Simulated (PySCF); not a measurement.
Gas-phase reaction: 3 (CH3)2NH + NH3 → 4 N + 6 CH4

Computed with PySCF and rigid-rotor harmonic-oscillator thermochemistry at 1 bar. † marks an energy on the PBE0/def2-TZVP geometry and frequencies; other levels use their own. MP2 freezes the core. Open shells (unrestricted): N (multiplicity 4); the rest are closed-shell singlets. B3LYP is the form with VWN-RPA correlation. MP2 isn't extrapolated to the basis-set limit.

MP2/def2-TZVPP† gives ΔH°(298 K) = 1522 kJ.

Task: What do ωB97X-V/def2-TZVP†, B3LYP/def2-TZVP†, PBE/def2-SVP give?

Result: ωB97X-V/def2-TZVP†: 1587 kJ; B3LYP/def2-TZVP†: 1517 kJ; PBE/def2-SVP: 1755 kJ. For scale, ΔH°(298 K) is 1522 kJ at this level, 1568 kJ at ωB97M-V/def2-TZVP†, and runs from 401 to 3127 kJ over the 20 levels computed.
